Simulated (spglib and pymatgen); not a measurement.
```cif
data_Mn2Sn4
_chemical_formula_sum 'Mn2 Sn4'
_space_group_name_H-M_alt 'P 1'
_space_group_IT_number 1
_cell_length_a 5.41101
_cell_length_b 5.41101
_cell_length_c 5.41101
_cell_angle_alpha 104.541
_cell_angle_beta 104.541
_cell_angle_gamma 119.859
loop_
_space_group_symop_operation_xyz
  'x, y, z'
loop_
_atom_site_label
_atom_site_type_symbol
_atom_site_fract_x
_atom_site_fract_y
_atom_site_fract_z
_atom_site_occupancy
Mn1 Mn 0.75000 0.75000 0.00000 1
Mn2 Mn 0.25000 0.25000 0.00000 1
Sn1 Sn 0.66374 0.16374 0.82748 1
Sn2 Sn 0.33626 0.83626 0.17252 1
Sn3 Sn 0.16374 0.33626 0.50000 1
Sn4 Sn 0.83626 0.66374 0.50000 1
```

Question: Determine the space group and list the independent atoms.

Answer: Tetragonal, point group 4/mmm, Pearson symbol tI12; the primitive cell holds 6 atoms. Sites, in one of the equivalent choices of origin:

Space group I4/mcm (No. 140); a = 6.6224 Å, b = 6.6224 Å, c = 5.4225 Å, α = 90.00°, β = 90.00°, γ = 90.00°

```tsv
atom	site	symmetry	x	y	z
Mn	4a	422	0.0000	0.0000	0.2500
Sn	8h	m.2m	0.3363	0.1637	0.0000
```

Structure: Materials Project mp-20086, relaxed with DFT. Analysis: spglib and pymatgen, 0.01 Å.
